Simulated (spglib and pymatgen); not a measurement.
# TlV2AgO6: one structure

```
CELL_PARAMETERS angstrom
      5.51534    -5.23553     0.00000
      5.51534     5.23553     0.00000
     -1.55065     0.00000     5.78486
ATOMIC_POSITIONS crystal
  V  0.36721 0.20377 0.21750
  V  0.63279 0.79623 0.78250
  V  0.79623 0.63279 0.28250
  V  0.20377 0.36721 0.71750
  Tl 0.71527 0.28473 0.75000
  Tl 0.28473 0.71527 0.25000
  Ag 0.10391 0.89609 0.75000
  Ag 0.89609 0.10391 0.25000
  O  0.33049 0.35103 0.48336
  O  0.66951 0.64897 0.51664
  O  0.64897 0.66951 0.01664
  O  0.35103 0.33049 0.98336
  O  0.88862 0.42778 0.22705
  O  0.11138 0.57222 0.77295
  O  0.57222 0.11138 0.27295
  O  0.42778 0.88862 0.72705
  O  0.79325 0.95559 0.85600
  O  0.20675 0.04441 0.14400
  O  0.04441 0.20675 0.64400
  O  0.95559 0.79325 0.35600
```

**Question.** Give the reciprocal lattice vectors (with 2π) and the volume of the Brillouin zone.

**Answer.** rows in 1/Å:
```
 0.5696  -0.6001   0.1527
 0.5696   0.6001   0.1527
 0.0000   0.0000   1.0861
```

Zone volume 0.7425 Å⁻³.

**Question.** How many irreducible k-points remain of a Γ-centred 5×5×6 mesh, with time reversal?

**Answer.** 48 of 150.

Coordinates from mp-18853 of the Materials Project (computed, not measured). Analysis: spglib and pymatgen, 0.01 Å.
